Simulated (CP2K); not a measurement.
Two runs for the C K edge of 2-borylpyrimidine. Run A: CP2K XAS_TDP, all-electron GAPW, PBEh(45%), aug-cc-pVDZ, TDA, no relativity. Run B differs in one setting.

First lines with a strength over 0.0015. A:

```
                              atom  energy (eV)  states  strength, one atom
          C2 (bonded to B and 2 N)       281.00       1              0.0388
                                         284.26       1              0.0259
                                         287.32       1              0.0022
                                         288.28       1              0.0070
                                         288.49       1              0.0086
C4 (bonded to C, N and H), 2 alike       281.53       1              0.0580
                                         285.58       1              0.0122
                                         286.12       1              0.0027
                                         286.68       1              0.0033
                                         287.21       1              0.0044
          C5 (bonded to 2 C and H)       280.93       1              0.0462
                                         284.62       1              0.0130
                                         285.04       1              0.0095
                                         286.06       1              0.0043
                                         286.41       1              0.0020
```

B:

```
                              atom  energy (eV)  states  strength, one atom
          C2 (bonded to B and 2 N)       286.39       1              0.0381
                                         289.65       1              0.0254
                                         292.71       1              0.0022
                                         293.67       1              0.0069
                                         293.87       1              0.0084
C4 (bonded to C, N and H), 2 alike       287.39       1              0.0568
                                         291.44       1              0.0119
                                         291.98       1              0.0027
                                         292.54       1              0.0033
                                         293.07       1              0.0043
          C5 (bonded to 2 C and H)       286.65       1              0.0453
                                         290.34       1              0.0127
                                         290.76       1              0.0093
                                         291.78       1              0.0042
                                         292.13       1              0.0020
```

Q: Which was it: scalar relativity switched on, the functional, the basis, GW2X switched on?

GW2X switched on. GW2X shifts an atom's lines together and keeps their spacings. Against PBEh(45%) in aug-cc-pVDZ, the leading lines move by +5.39 eV (C2, to 286.39), +5.86 eV (C4, to 287.39) and +5.72 eV (C5, to 286.65).

Wall times in the study that this comes from, which may hold more runs than are used here (CP2K, core-level spectrum, PBEh(45%), all-electron, C4H5BN2, 12 atoms, basis aug-cc-pVDZ): 2 runs, 35 to 94 s each, on 2 threads of Arm Neoverse V2, shared host.

[Banner, clock and machine lines of the logs are left out without a mark of their own.]

[Logs are printed without paths, hosts, clocks, repeated set-up lines and the standing remarks that a program may print on its own settings, such as how far it seeks lower states.]

[Hosts, paths, dates, database ids (printed as entryN), source tags and the programs' standing remarks are cut or masked in the printed files.]
